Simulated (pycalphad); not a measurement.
Source of the numbers: pycalphad with the COST 507 light-alloy database (1999); pressure 1 atm. These are 1990s assessments: newer ones move some temperatures and phases. Amounts are mole fractions of atoms. Diffusion is slow at the low end, where real alloys seldom reach equilibrium.

Question: Give the equilibrium state of Zn-0.6708Cu (wt.%) at 380 K.

Answer: HCP_ZN, fraction 0.970, with 0.25 Cu wt.%; HCP_A3, fraction 0.030, with 14.5 Cu wt.%.

HCP_A3 is hcp; HCP_ZN is hcp (Zn). In Cu-Zn the hcp model also describes the ε phase near CuZn₄.
